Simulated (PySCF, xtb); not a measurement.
C3H6O2Si, SMILES C[C@@H]1C([SiH2]O1)=O.

Harmonic wavenumbers (cm⁻¹) from xtb with GFN2-xTB at its own minimum, in rising order: 92, 173, 183, 307, 377, 388, 513, 540, 611, 626, 668, 773, 834, 886, 932, 1008, 1081, 1111, 1201, 1264, 1387, 1467, 1485, 1828, 2325, 2344, 2920, 3035, 3039, 3045.

Problem. What does PySCF 2.14.0 with PBE-D3(BJ)/def2-SVP give at its own minimum? (Estimate from the structure and the level; the computed values follow.)

Solution. 79, 194, 209, 298, 351, 377, 512, 588, 622, 660, 733, 791, 853, 899, 940, 982, 1062, 1094, 1208, 1283, 1325, 1400, 1415, 1833, 2144, 2157, 2930, 2977, 3074, 3082. Paired by order, the mean absolute difference is 37 cm⁻¹ and the zero-point energies are 52.1 and 51.6 kcal/mol.
